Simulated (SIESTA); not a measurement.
SIESTA run on CdSe (P3m1, 4 atoms in the cell): self-consistent single point.

Level of theory: GGA PBEsol, numerical atomic orbitals DZP, PseudoDojo PBEsol standard norm-conserving potentials (rewritten from UPF to PSML) (SIESTA).

The change in words: lattice scaled by 0.98; kgrid.MonkhorstPack: 6 6 3 → 9 9 5. Reference geometry:
```
CdSe
1.0
    2.14355    -3.71274     0.00000
    2.14355     3.71274     0.00000
    0.00000     0.00000     6.98897
Cd Se
2 2
Direct
  0.66667   0.33333   0.50715
  0.33333   0.66667   0.00000
  0.66667   0.33333   0.87600
  0.33333   0.66667   0.37600
```

Reference input (self-consistent single point, DFT, GGA PBEsol, numerical atomic orbitals DZP, PseudoDojo PBEsol standard norm-conserving potentials (rewritten from UPF to PSML)): XC.functional = GGA; XC.authors = PBEsol; potentials = PseudoDojo PBEsol standard; PAO.BasisSize = DZP; PAO.EnergyShift = 0.01 Ry; MeshCutoff = 300 Ry; kgrid.MonkhorstPack = 6 6 3; OccupationFunction = FD; ElectronicTemperature = 580.23 K; MaxSCFIterations = 150; SCF.Mixer.Method = Pulay; SCF.Mixer.Weight = 0.1. This run's input differs from it in these lines:

```diff
@@ -12,5 +12,5 @@
 %block LatticeVectors
-     4.050722434   -7.016057992    0.000000000
-     4.050722434    7.016057992    0.000000000
-     0.000000000    0.000000000   13.207239193
+     3.969707986   -6.875736379    0.000000000
+     3.969707986    6.875736379    0.000000000
+     0.000000000    0.000000000   12.943095165
 %endblock LatticeVectors
@@ -18,6 +18,6 @@
 %block AtomicCoordinatesAndAtomicSpecies
-     2.143550000   -1.237581808    3.544484091  1
-     2.143550000    1.237581808    0.000000000  1
-     2.143550000   -1.237581808    6.122337720  2
-     2.143550000    1.237581808    2.627852720  2
+     2.100679000   -1.212830092    3.473594612  1
+     2.100679000    1.212830092    0.000000000  1
+     2.100679000   -1.212830092    5.999891316  2
+     2.100679000    1.212830092    2.575295816  2
 %endblock AtomicCoordinatesAndAtomicSpecies
@@ -30,5 +30,5 @@
 %block kgrid.MonkhorstPack
-    6   0   0  0.0
-    0   6   0  0.0
-    0   0   3  0.0
+    9   0   0  0.0
+    0   9   0  0.0
+    0   0   5  0.0
 %endblock kgrid.MonkhorstPack
```

The program printed (abridged):

```
        iscf     Eharris(eV)        E_KS(eV)     FreeEng(eV)     dDmax    Ef(eV) dHmax(eV)
   scf:    1   -16102.300936   -16116.852702   -16116.852703  1.400458 -2.820919 12.665243
   scf:    2   -16121.880112   -16119.485587   -16119.485587  0.096148 -2.957348  9.462084
   scf:    3   -16124.045769   -16122.560105   -16122.560106  0.275702 -3.231844  0.853116
   scf:    4   -16119.813365   -16121.441069   -16121.441070  0.167989 -2.903997  6.135793
   scf:    5   -16123.056398   -16122.578544   -16122.578545  0.196614 -3.415577  0.205874
   scf:    6   -16122.557320   -16122.569347   -16122.569347  0.011909 -3.454343  0.597489
   [... lines left out ...]
   scf:    8   -16122.584552   -16122.580152   -16122.580153  0.017159 -3.423191  0.029508
mix: Pulay -- inversion failed, > SVD [rank/size] 5 / 7
   scf:    9   -16122.580046   -16122.580134   -16122.580135  0.002169 -3.419522  0.036720
   scf:   10   -16122.580128   -16122.580161   -16122.580161  0.002092 -3.423126  0.022839
   scf:   11   -16122.580184   -16122.580177   -16122.580177  0.000784 -3.421817  0.000338
   scf:   12   -16122.580177   -16122.580177   -16122.580177  0.000073 -3.421910  0.001749
   scf:   13   -16122.580177   -16122.580177   -16122.580177  0.000047 -3.421850  0.000303
SCF Convergence by DM+H criterion
max |DM_out - DM_in|         :     0.0000471078
max |H_out - H_in|      (eV) :     0.0003026279
SCF cycle converged after 13 iterations

Using DM_out to compute the final energy and forces

siesta: E_KS(eV) =           -16122.5802

siesta: E_KS - E_eggbox =    -16122.5802

siesta: Atomic forces (eV/Ang):
     1    0.000000    0.000083   -0.459576
     2   -0.000000   -0.000050    0.106503
     3    0.000000    0.000063    0.292005
     4    0.000000   -0.000054    0.056835
   Tot    0.000000    0.000042   -0.004233
   Max    0.459576
   Res    0.160999    sqrt( Sum f_i^2 / 3N )
   Max    0.459576    constrained

Stress tensor Voigt[x,y,z,yz,xz,xy] (kbar):      -33.44      -34.77      -48.33        0.00        0.00        0.00
(Free)E + p*V (eV/cell)   -16120.0415
   [... lines left out ...]
siesta: FreeEng =    -16122.580177
   [... lines left out ...]
siesta:    -0.020874    0.000000    0.000000
siesta:     0.000000   -0.021702    0.000000
siesta:     0.000000    0.000000   -0.030165

siesta: Cell volume =        104.700635 Ang**3

siesta: Pressure (static):
siesta:                Solid            Molecule  Units
siesta:           0.00026408          0.00025318  Ry/Bohr**3
siesta:           0.02424693          0.02324588  eV/Ang**3
siesta:          38.84785856         37.24400634  kBar
```

The run converged in 13 iterations. Against the reference run the free energy goes up by 14.9 meV/atom, the pressure goes from -0.23 to 3.88 GPa, the largest force goes from 0.399 to 0.460 eV/Å and the gap on the mesh goes from 0.809 to 0.991 eV.

The starting cell has typed, rounded lattice constants, without a prior relaxation at this level. Its lattice was rescaled by up to half a per cent. One atom was moved a little off its site on purpose. For this run, on top of that: lattice scaled by 0.98. Values carry the incompleteness of an atom-centred basis. With a pressure of about 4 GPa the cell is away from its equilibrium volume at this level.

Cost on one core of a shared machine: roughly 50 s.
